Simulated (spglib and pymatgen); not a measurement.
**Na2CuSbS3 structure problem**

Na2CuSbS3: monoclinic, a = 5.8554 Å, b = 16.9359 Å, c = 6.9936 Å, α = 90.00°, β = 117.29°, γ = 90.00°.

Q: Give the spacings of the planes (213) and (-2 2 3) and the angle between them.

A: d(213) = 1.343 Å, d(-2 2 3) = 2.110 Å, angle between normals 74.8°; both lie in the zone [-1 -4 2].

Q: Give the spacings of the planes (101) and (123) and the angle between them.

A: d(101) = 3.312 Å, d(123) = 1.646 Å, angle between normals 20.9°; both lie in the zone [-1 -1 1].

Q: Compute d for (301) and (2 2 -1) and their interplanar angle.

A: d(301) = 1.502 Å, d(2 2 -1) = 2.765 Å, angle between normals 41.1°; both lie in the zone [-2 5 6].

Coordinates from mp-555871 of the Materials Project (computed, not measured). (spglib and pymatgen; tolerance 0.01 Å.)
